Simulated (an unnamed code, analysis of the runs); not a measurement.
## Conductance against length: 1,4-phenylene with methyl sulfide ends, between Au (111) faces with adatoms, and longer members

Wanted: G and thermopower along the series, and a fit against length.

Calculated with the unnamed code; DFT PBE, plane waves, PAW; relaxation of a junction, electrodes held but for their tips, in the first sound run; inputs show where later runs differ.

This is a report of a sequence of runs, with most program output left out.

### 1. The structure

The cell holds 94 atoms: 74 Au, 2 S, 8 C and 10 H. Its edges and angles: a = 8.825 Å, b = 8.825 Å, c = 30.317 Å, α = 90.0°, β = 90.0°, γ = 60.0°. Electrodes: Au (111) 3x3 face with an adatom; the apex atoms were set 9.037 Å apart; the free molecule is CSc1ccc(SC)cc1. Regions: lower lead, 37 atoms (37 Au); bridge, 20 atoms (2 S, 8 C and 10 H); upper lead, 37 atoms (37 Au). The structure is stacked along c, and the current runs across the ab planes.

### 2. Relaxing the junction, 94 atoms, molecule oligophenyl 1, methyl sulfide ends, units 1

The bridge and the electrodes' tips relax, while 72 atoms stay at the lead's spacing, so that the ends still repeat as a lead.

File input.yaml:

```yaml
crystal:
  lattice:
    - [8.8246926292, 0.0, 0.0]
    - [4.4123463146, 7.6424079975, 0.0]
    - [0.0, 0.0, 30.3169767274]
  atoms:
    - { symbol: Au, position: [0.722222222, 0.722222222, 0.0] }
    - { symbol: Au, position: [0.722222222, 0.055555556, 0.0] }
    - { symbol: Au, position: [0.722222222, 0.388888889, 0.0] }
    - { symbol: Au, position: [0.055555556, 0.722222222, 0.0] }
    - { symbol: Au, position: [0.055555556, 0.055555556, 0.0] }
    - { symbol: Au, position: [0.055555556, 0.388888889, 0.0] }
    - { symbol: Au, position: [0.388888889, 0.722222222, 0.0] }
    - { symbol: Au, position: [0.388888889, 0.055555556, 0.0] }
    - { symbol: Au, position: [0.388888889, 0.388888889, 0.0] }
    - { symbol: Au, position: [0.833333333, 0.833333333, 0.079222184] }
    - { symbol: Au, position: [0.833333333, 0.166666667, 0.079222184] }
    - { symbol: Au, position: [0.833333333, 0.5, 0.079222184] }
    - { symbol: Au, position: [0.166666667, 0.833333333, 0.079222184] }
    - { symbol: Au, position: [0.166666667, 0.166666667, 0.079222184] }
    - { symbol: Au, position: [0.166666667, 0.5, 0.079222184] }
    - { symbol: Au, position: [0.5, 0.833333333, 0.079222184] }
    - { symbol: Au, position: [0.5, 0.166666667, 0.079222184] }
    - { symbol: Au, position: [0.5, 0.5, 0.079222184] }
    - { symbol: Au, position: [0.944444444, 0.944444444, 0.158444369] }
    - { symbol: Au, position: [0.944444444, 0.277777778, 0.158444369] }
    - { symbol: Au, position: [0.944444444, 0.611111111, 0.158444369] }
    - { symbol: Au, position: [0.277777778, 0.944444444, 0.158444369] }
    - { symbol: Au, position: [0.277777778, 0.277777778, 0.158444369] }
    - { symbol: Au, position: [0.277777778, 0.611111111, 0.158444369] }
    - { symbol: Au, position: [0.611111111, 0.944444444, 0.158444369] }
    - { symbol: Au, position: [0.611111111, 0.277777778, 0.158444369] }
    - { symbol: Au, position: [0.611111111, 0.611111111, 0.158444369] }
    - { symbol: Au, position: [0.055555556, 0.055555556, 0.237666553] }
    - { symbol: Au, position: [0.055555556, 0.388888889, 0.237666553] }
    - { symbol: Au, position: [0.055555556, 0.722222222, 0.237666553] }
[... 58 atom lines left out ...]
    - { symbol: Au, position: [0.944444444, 0.611111111, 0.920777816] }
    - { symbol: Au, position: [0.944444444, 0.944444444, 0.920777816] }
    - { symbol: Au, position: [0.944444444, 0.277777778, 0.920777816] }
    - { symbol: Au, position: [0.277777778, 0.611111111, 0.920777816] }
    - { symbol: Au, position: [0.277777778, 0.944444444, 0.920777816] }
    - { symbol: Au, position: [0.277777778, 0.277777778, 0.920777816] }
kpoints:
  mp_grid: { grid: [2, 2, 1] }
scf:
  occupations: { method: fermi_dirac, width: 0.1 }
hamiltonian:
  xc: pbe
relax:
  constraints:
    - { sites: [0, 1, 2, 3, 4, 5, 6, 7, 8, 9, 10, 11, 12, 13, 14, 15, 16, 17, 18, 19, 20, 21, 22, 23, 24, 25, 26, 27, 28, 29, 30, 31, 32, 33, 34, 35, 58, 59, 60, 61, 62, 63, 64, 65, 66, 67, 68, 69, 70, 71, 72, 73, 74, 75, 76, 77, 78, 79, 80, 81, 82, 83, 84, 85, 86, 87, 88, 89, 90, 91, 92, 93] }
  f_tol: 0.05
  max_steps: 35
```

On the command line:

```console
> dft run input.yaml --threads 16 --pin off --max-ram 61440MiB --backend cuda --events-out ev --progress --plain --runs-dir out --max-vram 78GiB
```

The job ended after 13 s (1 × NVIDIA GB200 with 16 threads of Arm Neoverse V2, shared host; peak memory 1.9 GiB; 36 s of CPU time).

Relaxation path:

```
step  energy less that of the first step (eV)  largest force component (eV/Å)
   1                                   0.0000                          0.5069
   2                                  -0.0630                          0.6757
   3                                  -0.1200                          0.1373
   4                                  -0.1243                          0.0827
   5                                  -0.1288                          0.0239
```

The atoms that moved most (Å):

```
atom      dx      dy      dz  length
 H50   0.198   0.034  -0.250   0.321
 H56  -0.198  -0.034   0.250   0.321
 H55   0.056   0.093   0.225   0.249
 H49  -0.056  -0.093  -0.225   0.249
 C39   0.034   0.018  -0.138   0.144
 C47  -0.034  -0.018   0.138   0.144
Au58   0.028   0.016   0.068   0.075
Au37  -0.028  -0.016  -0.068   0.075
```

This step gave:

```yaml
energy_at_zero_smearing: -977012.5816 eV
```

The largest force component on a free atom ends at 0.024 eV/Å, under the limit of 0.05. The apex atoms end 9.17 Å apart, and their nearest bridge atoms lie at 2.39 Å (Au–S) and 2.39 Å (Au–S).

### 3. The open system, 94 atoms, molecule oligophenyl 1, methyl sulfide ends, units 1

This step: DFT PBE, plane waves, PAW; transmission of a junction between electrodes (unnamed code).

The cell is now read as a scatterer between two semi-infinite leads, named by two sites one period apart. The scattering states in its self-consistent potential are matched to the leads' states at each energy. A mesh across the current samples the surface zone of the faces.

File input.yaml:

```yaml
crystal:
  lattice:
    - [8.8246926292, 0.0, 0.0]
    - [4.4123463146, 7.6424079975, 0.0]
    - [0.0, 0.0, 30.3169767274]
  atoms:
    - { symbol: Au, position: [0.722222222, 0.722222222, 1.0e-09] }
    - { symbol: Au, position: [0.722222222, 0.055555556, 1.0e-09] }
    - { symbol: Au, position: [0.722222222, 0.388888889, 1.0e-09] }
    - { symbol: Au, position: [0.055555556, 0.722222222, 1.0e-09] }
    - { symbol: Au, position: [0.055555556, 0.055555556, 1.0e-09] }
    - { symbol: Au, position: [0.055555556, 0.388888889, 1.0e-09] }
    - { symbol: Au, position: [0.388888889, 0.722222222, 1.0e-09] }
    - { symbol: Au, position: [0.388888889, 0.055555556, 1.0e-09] }
    - { symbol: Au, position: [0.388888889, 0.388888889, 1.0e-09] }
    - { symbol: Au, position: [0.833333333, 0.833333333, 0.0792221855] }
    - { symbol: Au, position: [0.833333333, 0.166666667, 0.0792221855] }
    - { symbol: Au, position: [0.833333333, 0.5, 0.0792221855] }
    - { symbol: Au, position: [0.166666667, 0.833333333, 0.0792221855] }
    - { symbol: Au, position: [0.166666667, 0.166666667, 0.0792221855] }
    - { symbol: Au, position: [0.166666667, 0.5, 0.0792221855] }
    - { symbol: Au, position: [0.5, 0.833333333, 0.0792221855] }
    - { symbol: Au, position: [0.5, 0.166666667, 0.0792221855] }
    - { symbol: Au, position: [0.5, 0.5, 0.0792221855] }
    - { symbol: Au, position: [0.944444444, 0.944444444, 0.15844437] }
    - { symbol: Au, position: [0.944444444, 0.277777778, 0.15844437] }
    - { symbol: Au, position: [0.944444444, 0.611111111, 0.15844437] }
    - { symbol: Au, position: [0.277777778, 0.944444444, 0.15844437] }
    - { symbol: Au, position: [0.277777778, 0.277777778, 0.15844437] }
    - { symbol: Au, position: [0.277777778, 0.611111111, 0.15844437] }
    - { symbol: Au, position: [0.611111111, 0.944444444, 0.15844437] }
    - { symbol: Au, position: [0.611111111, 0.277777778, 0.15844437] }
    - { symbol: Au, position: [0.611111111, 0.611111111, 0.15844437] }
    - { symbol: Au, position: [0.055555556, 0.055555556, 0.237666554] }
    - { symbol: Au, position: [0.055555556, 0.388888889, 0.237666554] }
    - { symbol: Au, position: [0.055555556, 0.722222222, 0.237666554] }
[... 58 atom lines left out ...]
    - { symbol: Au, position: [0.944444444, 0.611111111, 0.920777817] }
    - { symbol: Au, position: [0.944444444, 0.944444444, 0.920777817] }
    - { symbol: Au, position: [0.944444444, 0.277777778, 0.920777817] }
    - { symbol: Au, position: [0.277777778, 0.611111111, 0.920777817] }
    - { symbol: Au, position: [0.277777778, 0.944444444, 0.920777817] }
    - { symbol: Au, position: [0.277777778, 0.277777778, 0.920777817] }
kpoints:
  mp_grid: { grid: [4, 4, 1] }
scf:
  occupations: { method: fermi_dirac, width: 0.1 }
hamiltonian:
  xc: pbe
output:
  transmission: { leads: [[85, 0]], e_range: [-0.7, 0.7], de: 0.035, kmesh: [4, 4] }
  dos: { projected: true, e_range: [-5, 4] }
  write_potential: true
  write_density: true
  volumetric_format: npy
```

Wall time 4 min (1 × NVIDIA GB200 with 16 threads); peak memory 18 GiB; 31 min of CPU time.

Numbers from this step:

```yaml
energy_at_zero_smearing: -977014.8699 eV
transmission_at_the_energy_nearest_the_fermi_level_one_spin: 0.03593
step_of_the_lead_s_hamiltonian: 23.8 meV
conductance_of_the_junction: 0.03638 G₀
conductance_of_the_bulk_lead_a_3x3_cell_mean_over_the_mesh: 7.681 G₀
channels_of_the_bulk_lead_one_spin_mean_over_the_mesh: 7.688
```

The transmission, one spin by energy, zero at the Fermi level:

```
energy (eV)  transmission, one spin
     -0.700                  0.0228
     -0.665                  0.0239
     -0.630                  0.0257
     -0.595                   0.029
     -0.560                  0.0349
     -0.525                  0.0434
     -0.490                  0.0499
     -0.420                  0.0373
     -0.385                  0.0297
     -0.350                  0.0266
     -0.315                  0.0262
     -0.280                  0.0263
     -0.245                  0.0270
     -0.210                  0.0277
     -0.175                  0.0287
     -0.140                  0.0297
     -0.105                  0.0309
     -0.070                  0.0323
     -0.035                  0.0340
      0.000                  0.0359
      0.035                  0.0384
      0.070                  0.0416
      0.105                  0.0455
      0.140                  0.0515
      0.175                  0.0617
      0.210                  0.0994
      0.245                  0.0909
      0.280                  0.0439
      0.315                  0.0309
      0.350                  0.0280
      0.385                  0.0278
      0.420                  0.0287
      0.490                  0.0318
      0.525                  0.0339
      0.560                  0.0365
      0.595                  0.0394
      0.630                  0.0428
      0.665                  0.0469
      0.700                  0.0515
```

Table of open channels of the lead, one spin by energy, zero at the Fermi level:

```
energy (eV)  open channels of the lead, one spin
     -0.700                                 5.69
     -0.665                                 5.81
     -0.595                                 5.81
     -0.560                                 5.81
     -0.490                                 5.81
     -0.455                                 5.81
     -0.420                                 6.56
     -0.350                                 6.56
     -0.315                                 7.31
     -0.280                                 7.69
     -0.210                                 7.69
     -0.175                                 7.69
     -0.105                                 7.69
     -0.070                                 7.69
     -0.035                                 7.69
      0.000                                 7.69
      0.035                                 7.69
      0.070                                 7.69
      0.105                                 7.69
      0.175                                 7.69
      0.210                                 7.69
      0.280                                 7.31
      0.315                                 7.31
      0.350                                 7.31
      0.420                                 7.31
      0.455                                 7.31
      0.490                                 7.31
      0.560                                 7.31
      0.595                                 7.31
      0.665                                 7.31
      0.700                                 7.31
```

The planar mean of the electrostatic potential energy, less the Fermi level oscillates, so the rows of the table below give means over windows of 1 Å about each position, cut where the curve ends. Its maxima inside the range that stand out by 2 % of the span (Å: eV): 1.1: 0.803, 3.5: 0.763, 6.0: 0.957, 8.7: 2.89, 10.2: 2.71, 11.9: 1.94, 15.9: 1.99, 17.5: 2.74, 19.2: 2.90, 22.0: 0.614, 24.3: 0.921, 26.7: 0.883, 29.1: 0.845. Its minima: 2.4: -16.2, 4.9: -16.0, 7.3: -15.8, 9.5: 2.14, 11.2: 0.484, 12.9: 0.641, 16.8: 0.503, 18.5: 2.16, 20.8: -16.0, 23.2: -16.2, 25.5: -16.2, 27.8: -15.9.

Planar mean of the electrostatic potential energy, less the Fermi level against z; means over each step:

```
z (Å)  planar mean of the electrostatic potential energy, less the Fermi level (eV)
    0                                                                         -13.8
    1                                                                         -2.70
    2                                                                         -10.8
    3                                                                         -7.87
    4                                                                         -4.68
    5                                                                         -13.1
    6                                                                         -1.85
    7                                                                         -12.7
    8                                                                         -4.14
    9                                                                          2.50
   10                                                                          2.42
   11                                                                          1.16
   12                                                                          1.67
   13                                                                         0.850
   14                                                                         0.941
   15                                                                         0.887
   16                                                                          1.63
   17                                                                          1.30
   18                                                                          2.38
   19                                                                          2.50
   20                                                                         -5.55
   21                                                                         -12.0
   22                                                                         -1.78
   23                                                                         -13.7
   24                                                                         -3.66
   25                                                                         -9.24
   26                                                                         -9.55
   27                                                                         -3.50
   28                                                                         -13.8
   29                                                                         -1.89
   30                                                                         -10.2
```

By hand: the program gives 4.1798 × 10^12 S/m² over the cell's cross-section of 67.44 Å² = 6.744 × 10^-19 m², so one cell conducts 2.819 × 10^-6 S. Divided by G0 = 2e²/h = 7.748 × 10^-5 S this is 0.0364 G0, a resistance of 355 kΩ.

The conductance is 0.0364 G₀. The value hangs on where a semilocal functional puts the molecule's levels, which is known only roughly. The lead's Hamiltonian steps by 23.8 meV, which the program lets pass, though it counts in the error estimate. The largest term of the program's error estimate is 72 %, from the k-mesh.

### 4. Landauer integrals, 94 atoms

This step: Landauer integrals over the computed T(E), interpolated linearly between its energies (analysis of the runs above).

Conductance and thermopower are moments of T(E) over the thermal window; sliding the window along E stands for a gate that leaves T(E) rigid.

This step gave:

```yaml
conductance_at_300_k_interpolated_from_t_e: 0.03646 G₀
thermopower_at_300_k: -14.38 μV/K
lorenz_number_over_l0: 1.045
```

T(E) held rigid; rough near sharp steps of T(E). The conductance at 300 K by shift of the leads' level:

```
shift of the leads' level (eV)  conductance at 300 K (G₀)
                        -0.350                     0.0289
                        -0.300                     0.0270
                        -0.250                     0.0271
                        -0.200                     0.0281
                        -0.150                     0.0295
                        -0.100                     0.0313
                        -0.050                     0.0335
                         0.000                     0.0365
                         0.050                     0.0406
                         0.100                     0.0472
                         0.150                     0.0591
                         0.200                     0.0744
                         0.250                     0.0691
                         0.300                     0.0455
                         0.350                     0.0323
```

T(E) held rigid; rough near sharp steps of T(E). Thermopower at 300 K against shift of the leads' level:

```
shift of the leads' level (eV)  thermopower at 300 K (μV/K)
                        -0.350                         18.6
                        -0.300                         4.38
                        -0.250                        -3.06
                        -0.200                        -6.20
                        -0.150                        -7.82
                        -0.100                        -9.31
                        -0.050                        -11.3
                         0.000                        -14.4
                         0.050                        -19.4
                         0.100                        -27.5
                         0.150                        -33.7
                         0.200                        -13.0
                         0.250                         34.2
                         0.300                         59.4
                         0.350                         34.0
```

The two levels move by half the bias each and T(E) is held rigid. The current from the zero-bias T(E) by bias:

```
bias (V)  current from the zero-bias T(E) (μA)
   0.000                                     0
   0.100                                 0.284
   0.200                                 0.579
   0.300                                 0.900
   0.400                                  1.27
   0.500                                  1.67
   0.600                                  1.99
   0.700                                  2.25
   0.800                                  2.49
```

By hand, Mott's formula: S = −(π²k²T/3e) d ln T/dE, and π²k²T/3e = 7.33 μV/K × eV at 300 K. The computed T is 0.0323 at -0.070 eV and 0.0416 at +0.070 eV, so d ln T/dE ≈ 1.81 per eV and S ≈ -13.3 μV/K, against -14.4 from the integrals.

The thermopower is -14.4 μV/K. The Lorenz ratio is 1.04, where the Wiedemann-Franz law gives 1. These values rest on a semilocal level alignment and on the mesh across the current. Moving the level by up to 0.1 eV either way gives -28 to -9.3 μV/K.

(Part 1 of 3 ends here.)

[Logs are printed without paths, hosts, clocks, repeated set-up lines and the standing remarks that a program may print on its own settings, such as how far it seeks lower states.]

[Hosts, paths, dates, database ids (printed as entryN), source tags and the programs' standing remarks are cut or masked in the printed files.]
